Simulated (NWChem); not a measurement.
|  | SMILES | formula | geometry optimised at |
|---|---|---|---|
| A | C(/F)(=C\Cl)C | C3H4ClF | B3LYP/6-31G* (spherical d) |
| B | [InH]([CH3])[O]C | C2H7InO | PBE0/def2-SVP |
| C | [CH3][In]([CH3])[OH] | C2H7InO | PBE0/def2-SVP |
| D | C/C=C(\F)Cl | C3H4ClF | B3LYP/6-31G* (spherical d) |

### Question
Rank by dipole moment, lowest first, as NWChem gives it at Hartree-Fock/def2-SVP; def2 core potentials past Kr. Flexible species stand in one conformer each, which need not be the lowest.

### Answer
A (1.02 D), D (2.04 D), B (2.31 D), C (2.70 D)
